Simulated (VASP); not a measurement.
# ZnCu2P2 with r2SCAN: from relaxation to properties, part 4 of 5

Wanted: the relaxed cell of ZnCu2P2 and its properties. The cell is invented: it takes the structure of a Materials Project entry for Mg2ZnP2 (space group 156 there), with some of its atoms replaced by other elements, volume scaled by an estimate. It may not be a known or stable phase. Left out of this account: at least 1 further run (core levels: core levels are not valid at this level).

VASP 6.6.1, plane waves and PAW; the level of theory is named at each step.

So far. Step 5 (Band structure (r2SCAN)): There is no gap at this level. Step 5 (Band structure (r2SCAN)): Of the bands kept, 3 cross the Fermi level on this path.

The structure was built from a prototype and need not be the compound's stable phase.

**6. Total and projected DOS (r2SCAN)**

Level of this step: r2SCAN; plane waves and PAW (Zn, Cu, P); invented cell (VASP).

Here the states are counted by energy and projected on the atoms. The mesh is finer than in the run before.

The input, INCAR:

```
SYSTEM = ZnCu2P2
PREC = Accurate
ENCUT = 400
EDIFF = 1E-06
NELM = 100
ISMEAR = -5
SIGMA = 0.05
LREAL = .FALSE.
ALGO = Normal
METAGGA = R2SCAN
LASPH = .TRUE.
NBANDS = 37
LORBIT = 11
LWAVE = .FALSE.
LCHARG = .FALSE.
KPAR = 2
NEDOS = 2001
```

The input, POSCAR:

```
ZnCu2P2
1.0
    3.9074576785      0.0000000000      0.0000000000
   -1.9537288393      3.3839575973      0.0000000000
    0.0000000000      0.0000000000      5.7439754173
Zn Cu P
1 2 2
Direct
    0.0000000000      0.0000000000      0.3537420257
    0.6666666700      0.3333333300      0.6751807129
    0.3333333300      0.6666666700      0.9333019727
    0.0000000000      0.0000000000      0.7785992783
    0.6666666700      0.3333333300      0.2591760104
```

The input, KPOINTS:

```
Automatic mesh
0
Gamma
12 12 7
0 0 0
```

The projector-augmented-wave data sets are Zn, Cu and P (PBE family, release 64).

Started as:

```console
> mpirun -np 2 vasp_std
```

The log of the run:

```text
[... set-up lines as in an earlier step ...]
 entering main loop
       N       E                     dE             d eps       ncg     rms          rms(c)
DAV:   1     0.276681089599E+03    0.27668E+03   -0.16330E+04  8330   0.141E+03
DAV:   2    -0.235650927836E+02   -0.30025E+03   -0.28103E+03  8346   0.317E+02
DAV:   3    -0.567375027338E+02   -0.33172E+02   -0.31474E+02  9763   0.117E+02
DAV:   4    -0.578656273308E+02   -0.11281E+01   -0.11211E+01 10540   0.214E+01
DAV:   5    -0.579049003808E+02   -0.39273E-01   -0.39257E-01 10876   0.396E+00    0.172E+01
DAV:   6    -0.529858242036E+02    0.49191E+01   -0.48756E+01 11017   0.149E+02    0.143E+01
DAV:   7    -0.481125309905E+02    0.48733E+01   -0.12771E+01 10630   0.112E+02    0.618E+00
DAV:   8    -0.481617500306E+02   -0.49219E-01   -0.21457E+00 12600   0.241E+01    0.339E+00
DAV:   9    -0.482143182937E+02   -0.52568E-01   -0.27933E-01 13102   0.125E+01    0.170E+00
DAV:  10    -0.481744409459E+02    0.39877E-01   -0.14766E-01 11475   0.131E+01    0.744E-01
DAV:  11    -0.481678819269E+02    0.65590E-02   -0.29166E-02 12105   0.330E+00    0.244E-01
DAV:  12    -0.481684492289E+02   -0.56730E-03   -0.56926E-03 13214   0.650E-01    0.106E-01
DAV:  13    -0.481685925224E+02   -0.14329E-03   -0.44641E-04 12585   0.402E-01    0.935E-02
DAV:  14    -0.481684890033E+02    0.10352E-03   -0.35238E-04 11070   0.409E-01    0.259E-02
DAV:  15    -0.481684941639E+02   -0.51606E-05   -0.38951E-05 11564   0.479E-02    0.953E-03
DAV:  16    -0.481684945264E+02   -0.36244E-06   -0.27128E-06  7986   0.324E-02
   1 F= -.48168495E+02 E0= -.48168495E+02  d E =0.000000E+00
 -----------------------------------------------------------------------------
|                                                                             |
|           W    W    AA    RRRRR   N    N  II  N    N   GGGG   !!!           |
|           W    W   A  A   R    R  NN   N  II  NN   N  G    G  !!!           |
|           W    W  A    A  R    R  N N  N  II  N N  N  G       !!!           |
|           W WW W  AAAAAA  RRRRR   N  N N  II  N  N N  G  GGG   !            |
|           WW  WW  A    A  R   R   N   NN  II  N   NN  G    G                |
|           W    W  A    A  R    R  N    N  II  N    N   GGGG   !!!           |
|                                                                             |
|     Tetrahedron method does not include variations of the Fermi             |
|     occupations, so forces and stress will be inaccurate. We suggest        |
|     using a different smearing scheme ISMEAR = 1 or 2 for metals in         |
|     relaxations.                                                            |
|                                                                             |
 -----------------------------------------------------------------------------
```

The job ended after 8.1 min (2 MPI ranks of Intel Xeon Platinum 8488C (Sapphire Rapids), shared host; peak memory 0.61 GiB).

From OUTCAR (step 6):

```text
   k-points           NKPTS =    112   k-points in BZ     NKDIM =    112   number of bands    NBANDS=     37

   NELECT =      44.0000    total number of electrons

 E-fermi :   5.8710

 k-point     1 :       0.0000    0.0000    0.0000
  band No.  band energies     occupation
    ...
     16       3.1706      2.00000
     17       3.1706      2.00000
     18       3.3917      2.00000
     19       5.6383      2.00000
     20       5.6383      2.00000
     21       6.8926      0.00000
     22       6.8927      0.00000
     23       7.1084      0.00000
     24       7.6869      0.00000
     25       9.2069      0.00000
    ...

  Total        0.0930238      0.0930238      0.0699706     -0.0000000      0.0000000     -0.0000000
  in kB        1.9623330      1.9623330      1.4760278     -0.0000000      0.0000000     -0.0000000
  external PRESSURE =       1.8002312 kB  Pullay stress =       0.0000000 kB

 POSITION                                       TOTAL-FORCE (eV/Angst)
 -----------------------------------------------------------------------------------
      0.00000      0.00000      2.03189         0.000000     -0.000000     -0.016517
      1.95373      1.12799      3.87822        -0.000000      0.000000      0.029695
     -0.00000      2.25597      5.36086         0.000000     -0.000000     -0.018521
      0.00000      0.00000      4.47226         0.000000     -0.000000      0.006565
      1.95373      1.12799      1.48870         0.000000     -0.000000     -0.001222
 -----------------------------------------------------------------------------------
    total drift:                               -0.000023      0.000013     -0.000399

  FREE ENERGIE OF THE ION-ELECTRON SYSTEM (eV)
  ---------------------------------------------------
  free  energy   TOTEN  =       -48.1684945264 eV

  energy  without entropy=      -48.1684945264  energy(sigma->0) =      -48.16849453

[... 6 parts as in an earlier step ...]

[... 10 further parts left out ...]
```

With tetrahedra the forces and stress of a metal are not exact derivatives of the energy.

This step gave:

```yaml
irreducible_k_points: 112
free_energy_toten: -48.17 eV
fermi_energy: 5.871 eV
pressure: 0.1800 GPa
dos_at_the_fermi_level_one_point_of_the_energy_grid: 1.978 states/eV/cell
```

The density of states has structure finer than the step of the table below, so its rows give means over 0.5 eV, whole bins alone (the curve runs from -12.0 to 5.25 eV). Peaks (eV: height): total -7.51: 36.8, -7.36: 23.5, -3.06: 21.4, -2.78: 15.7; Cu d -3.90: 12.3, -3.20: 10.2, -3.06: 18.3, -2.78: 13.8; P p -7.51: 0.747, -4.91: 1.05, -4.23: 1.15, 0.49: 1.08; Cu s -7.67: 0.253, -6.08: 0.484, 2.73: 0.289, 4.18: 0.201; Zn d -7.51: 33.3, -7.36: 21.7.

States under -12.0 eV and over 5.3 eV are left out. Table of density of states by energy, zero at the Fermi level; means over each step; values in states/eV/cell:

```tsv
energy (eV)	total	Cu d	P p	Cu s	Zn d	P s
-11.5	1.81	0.0509	0.00761	0.0353	0.0583	0.811
-11.0	2.62	0.0589	0.00955	0.0231	0.217	1.20
-10.5	0	0	0	0	0	0
-10.0	0	0	0	0	0	0
-9.5	0	0	0	0	0	0
-9.0	0	0	0	0	0	0
-8.5	0	0	0	0	0	0
-8.0	0.355	0.00402	0.0197	0.0199	0.245	8.8e-4
-7.5	14.9	0.0840	0.340	0.117	13.1	0.0271
-7.0	2.55	0.0335	0.0530	0.0291	2.06	0.0539
-6.5	1.47	0.139	0.209	0.139	0.281	0.0191
-6.0	3.15	0.482	0.490	0.294	0.372	0.0570
-5.5	2.80	0.761	0.412	0.128	0.222	0.0700
-5.0	4.17	1.91	0.647	0.0908	0.138	0.0337
-4.5	1.92	0.829	0.273	0.0125	0.0407	0.00523
-4.0	7.83	5.64	0.388	0.0420	0.126	0.0189
-3.5	6.77	5.22	0.284	0.0509	0.0779	0.0320
-3.0	13.0	11.1	0.337	0.0423	0.115	0.0344
-2.5	6.82	5.40	0.269	0.0631	0.0868	0.0514
-2.0	3.27	1.94	0.316	0.0614	0.0651	0.0636
-1.5	2.93	1.38	0.406	0.0798	0.0713	0.0773
-1.0	2.67	0.940	0.516	0.0659	0.0781	0.0587
-0.5	2.41	0.709	0.559	0.0555	0.0791	0.0415
0.0	2.06	0.564	0.547	0.0467	0.0579	0.0267
0.5	2.28	0.557	0.693	0.0310	0.0681	0.0189
1.0	0.588	0.140	0.199	0.00285	0.0162	0.00241
1.5	0	0	2.9e-6	0	0	0
2.0	0.487	0.0425	0.0250	0.0984	0.00838	0.0209
2.5	1.28	0.0857	0.0712	0.242	0.0222	0.0495
3.0	1.55	0.0874	0.0986	0.266	0.0259	0.0618
3.5	1.34	0.0866	0.0887	0.188	0.0284	0.0661
4.0	1.99	0.119	0.121	0.184	0.0410	0.118
4.5	1.70	0.103	0.109	0.105	0.0349	0.0798
5.0	2.75	0.160	0.206	0.155	0.0626	0.120
```

The finer mesh and the other smearing move the Fermi level by +0.04 eV from the 8×8×5 run, a small shift, which tests the Fermi level alone. Of the states within 0.3 eV of the Fermi level, the largest shares in the PAW spheres are Cu d 27 % and P p 27 %. The rest lies in smaller channels or between the spheres.

**7. Band structure (r2SCAN), try 2**

The mesh alone shows little of the dispersion and can miss band extrema, so KPOINTS_OPT adds a path through the symmetry points after the self-consistent cycle.

INCAR: that of step 6 with these lines changed.

```diff
@@ -5,3 +5,3 @@
 NELM = 100
-ISMEAR = -5
+ISMEAR = 0
 SIGMA = 0.05
@@ -16,2 +16 @@
 KPAR = 2
-NEDOS = 2001
```

POSCAR is that of step 6.

The input, KPOINTS:

```
Automatic mesh
0
Gamma
8 8 5
0 0 0
```

The input, KPOINTS_OPT:

```
Line mode
16
Line-mode
Reciprocal
  0.00000000   0.00000000   0.00000000 GAMMA
  0.50000000   0.00000000   0.00000000 M

  0.50000000   0.00000000   0.00000000 M
  0.33333333   0.33333333   0.00000000 K

  0.33333333   0.33333333   0.00000000 K
  0.00000000   0.00000000   0.00000000 GAMMA

  0.00000000   0.00000000   0.00000000 GAMMA
  0.00000000   0.00000000   0.50000000 A

  0.00000000   0.00000000   0.50000000 A
  0.50000000   0.00000000   0.50000000 L

  0.50000000   0.00000000   0.50000000 L
  0.33333333   0.33333333   0.50000000 H

  0.33333333   0.33333333   0.50000000 H
  0.00000000   0.00000000   0.50000000 A

  0.50000000   0.00000000   0.50000000 L
  0.50000000   0.00000000   0.00000000 M

  0.33333333   0.33333333   0.00000000 K
  0.33333333   0.33333333   0.50000000 H
```

Started as:

```console
> mpirun -np 2 vasp_std
```

The log of the run:

```text
[... set-up lines as in an earlier step ...]
 entering main loop
       N       E                     dE             d eps       ncg     rms          rms(c)
[... 16 cycles as in an earlier step ...]
   1 F= -.48178642E+02 E0= -.48178056E+02  d E =-.117282E-02
 Start KPOINTS_OPT (optional k-point list driver)
k-point batch [1-40\144]
       N       E                     dE             ncg
[... 10 cycles as in an earlier step ...]
[...]
k-point batch [121-144\144]
       N       E                     dE             ncg
[... 10 cycles as in an earlier step ...]
```

Run time: 4.7 min. Hardware: 2 MPI ranks; peak memory 0.48 GiB.

From OUTCAR (step 7):

```text
   NELECT =      44.0000    total number of electrons

 E-fermi :   5.8348

[... 20 parts as in an earlier step ...]

[... 2 further parts left out ...]
```

Numbers from this step:

```yaml
irreducible_k_points: 40
free_energy_toten: -48.18 eV
fermi_energy: 5.835 eV
pressure: 0.08021 GPa
```

The electronic bands at the labelled points (eV, zero at the Fermi level; # counts the bands kept in this run):

```tsv
point	#17	#18	#19	#20	#21	#22	#23	#24
Γ	-0.20	-0.20	1.05	1.05	1.28	1.85	3.37	4.48
0.53 of the way	-2.43	-1.67	-1.12	0.33	0.62	2.35	4.51	5.40
M	-2.69	-2.58	-1.98	-0.98	0.25	1.89	4.16	4.59
0.53 of the way	-2.61	-2.42	-1.86	-1.12	-0.79	2.62	4.08	5.90
K	-2.36	-2.05	-1.91	-1.62	-1.33	2.19	6.24	6.68
0.53 of the way	-2.38	-2.09	-0.72	0.02	0.38	3.73	3.87	5.26
Γ	-0.20	-0.20	1.05	1.05	1.28	1.85	3.37	4.48
0.53 of the way	-0.19	-0.19	0.17	1.13	1.13	2.14	4.06	4.14
A	-0.71	-0.19	-0.19	1.20	1.20	2.71	3.42	3.94
0.47 of the way	-1.66	-1.22	-0.82	-0.16	-0.03	2.57	3.73	5.29
L	-2.51	-1.30	-1.16	-0.68	0.22	2.19	3.29	4.29
0.53 of the way	-2.50	-2.17	-2.01	-0.25	0.58	3.36	4.48	4.96
H	-2.57	-2.52	-2.28	-0.01	0.65	4.46	4.55	4.58
0.53 of the way	-1.70	-1.37	-1.24	-0.95	0.20	3.57	4.56	4.88
A	-0.71	-0.19	-0.19	1.20	1.20	2.71	3.42	3.94
jump to L	-2.51	-1.30	-1.16	-0.68	0.22	2.19	3.29	4.29
0.47 of the way	-2.55	-2.05	-1.43	-0.32	-0.21	2.00	3.04	5.39
M	-2.69	-2.58	-1.98	-0.98	0.25	1.89	4.16	4.59
jump to K	-2.36	-2.05	-1.91	-1.62	-1.33	2.19	6.24	6.68
0.47 of the way	-2.51	-2.27	-2.16	-0.83	-0.63	3.08	5.75	6.03
H	-2.57	-2.52	-2.28	-0.01	0.65	4.46	4.55	4.58
```

Of the projections kept (Zn, Cu, P), the largest for each band there, as a share of the weight inside these atoms' spheres; weight between the spheres isn't counted:

```tsv
point	#17	#18	#19	#20	#21	#22	#23	#24
Γ	P 0.49	P 0.49	Cu 0.55	Cu 0.55	P 0.75	Cu 0.41	P 0.55	Cu 0.73
M	Cu 0.98	Cu 0.81	Cu 0.87	Cu 0.72	Cu 0.48	Cu 0.64	Cu 0.55	Cu 0.43
K	Cu 0.85	Cu 0.85	Cu 0.61	Cu 0.77	Cu 0.79	Cu 0.82	P 0.46	Cu 0.60
Γ	P 0.49	P 0.49	Cu 0.55	Cu 0.55	P 0.75	Cu 0.41	P 0.55	Cu 0.73
A	Cu 0.60	P 0.53	P 0.53	Cu 0.56	Cu 0.56	Cu 0.58	Zn 0.53	Cu 0.81
L	Cu 0.96	Cu 0.47	Cu 0.75	Cu 0.46	Cu 0.50	Cu 0.52	Cu 0.60	Zn 0.50
```

There is no gap at this level.

Of the bands kept, 3 cross the Fermi level on this path.

[end of part 4 of 5]

[Lines on the potential files, build, host, timing and source positions are cut from VASP's logs without a mark.]

[Logs are printed without paths, hosts, clocks, repeated set-up lines and the standing remarks that a program may print on its own settings, such as how far it seeks lower states.]

[Hosts, paths, dates, database ids (printed as entryN), source tags and the programs' standing remarks are cut or masked in the printed files.]

[A measured line is paired with the nearest computed mode of its activity, which favours agreement.]

[In band tables of VASP the shares of atoms and orbitals are scaled to a sum of 1 inside the atoms' spheres.]
